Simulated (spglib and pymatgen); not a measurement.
Space group R-3, hexagonal axes (No. 148); a = 8.4829 Å, b = 8.4829 Å, c = 23.9450 Å, α = 90.00°, β = 90.00°, γ = 120.00°

```
atom  site  symmetry       x       y       z
----  ----  --------  ------  ------  ------
K       3b       -3.  0.0000  0.0000  0.5000
K       3a       -3.  0.0000  0.0000  0.0000
Sn      6c        3.  0.0000  0.0000  0.1538
Sn      6c        3.  0.0000  0.0000  0.3520
P      18f         1  0.3769  0.0442  0.0837
O      18f         1  0.2170  0.0737  0.1001
O      18f         1  0.1468  0.2294  0.2022
O      18f         1  0.4531  0.1470  0.0284
O      18f         1  0.2011  0.0290  0.4072
```

Q: Which tensor components does the point group allow?

A: 
- Point group = -3
- Centre of inversion = yes
- Chiral (Sohncke) group = no
- Spontaneous polarisation = forbidden
- Dielectric tensor = 2 independent; non-zero ε11, ε22, ε33
- Piezoelectric tensor = all zero
- Elastic tensor = 7 independent; non-zero C11, C12, C13, C14, C15, C22, C23, C24, C25, C33, C44, C46, C55, C56, C66

(Cartesian frame: a along x, b in the xy plane; Voigt indices.)

Coordinates from mp-1180718 of the Materials Project (computed, not measured). Analysis: spglib and pymatgen, 0.01 Å.
